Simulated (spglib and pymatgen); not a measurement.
Simulated powder pattern, Cu Kα1, λ = 1.54056 Å (kinematic, ideal powder, no thermal factors, no anomalous dispersion; the 14 strongest lines at most, above 1 %, up to 2θ = 90°):

| 2θ (°) | I/Imax (%) |
|---|---|
| 29.90 | 23 |
| 30.37 | 100 |
| 30.88 | 23 |
| 43.46 | 12 |
| 43.52 | 21 |
| 53.38 | 17 |
| 53.65 | 11 |
| 54.26 | 11 |
| 54.61 | 23 |
| 63.20 | 12 |
| 71.67 | 9.3 |
| 71.76 | 6.4 |
| 88.23 | 5.8 |
| 89.31 | 5.5 |

Question: To which candidate does the pattern belong?
(A) LaLuO3, Pnma (No. 62), a = 5.9711 Å, b = 8.3219 Å, c = 5.7862 Å, α = β = γ = 90.00°
(B) LuNiO3, P2₁/c (No. 14), a = 5.1352 Å, b = 5.5241 Å, c = 8.9789 Å, α = γ = 90.00°, β = 124.67°
(C) Lu6WO12, R-3, hexagonal axes (No. 148), a = b = 9.5280 Å, c = 9.0521 Å, α = β = 90.00°, γ = 120.00°
(D) Lu4Zr3O12, P-1 (No. 2), a = 6.2504 Å, b = 6.2589 Å, c = 6.3667 Å, α = 99.64°, β = 99.07°, γ = 99.47°

Answer: A, LaLuO3, Pnma (No. 62), a = 5.9711 Å, b = 8.3219 Å, c = 5.7862 Å, α = β = γ = 90.00°

Other candidates: Lu4Zr3O12, DFT-relaxed, Materials Project mp-1222825; LuNiO3, DFT-relaxed, Materials Project mp-1105866; Lu6WO12, DFT-relaxed, Materials Project mp-756479.

Structure: Materials Project mp-22220, relaxed with DFT. (spglib and pymatgen; tolerance 0.01 Å.)
